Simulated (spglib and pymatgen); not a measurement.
Space group P2₁/c (No. 14); a = 9.0710 Å, b = 6.9112 Å, c = 6.7040 Å, α = 90.00°, β = 106.61°, γ = 90.00°

| atom | site | symmetry | x | y | z |
|---|---|---|---|---|---|
| Tb | 4e | 1 | 0.3800 | 0.8590 | 0.0706 |
| Tb | 4e | 1 | 0.0277 | 0.8746 | 0.2325 |
| Si | 4e | 1 | 0.2985 | 0.4115 | 0.0324 |
| O | 4e | 1 | 0.7067 | 0.4292 | 0.1532 |
| O | 4e | 1 | 0.3987 | 0.2218 | 0.0322 |
| O | 4e | 1 | 0.8842 | 0.1185 | 0.0565 |
| O | 4e | 1 | 0.1143 | 0.1361 | 0.4919 |
| O | 4e | 1 | 0.6286 | 0.0466 | 0.2651 |

Task: Do the factor-group analysis of the Γ-point phonons.

Result: Point group 2/m, 32 atoms in the primitive cell, 96 modes. Γ = 24Ag + 24Bg + 24Au + 24Bu. Acoustic: Au + 2Bu. IR active: 23Au + 22Bu. Raman active: 24Ag + 24Bg. Silent: none. (Labels as in phonopy's character tables, standard setting.)

The structure is the DFT-relaxed one (GGA, GGA+U or r2SCAN) of Materials Project entry mp-1208518. Worked out with spglib and pymatgen to 0.01 Å.
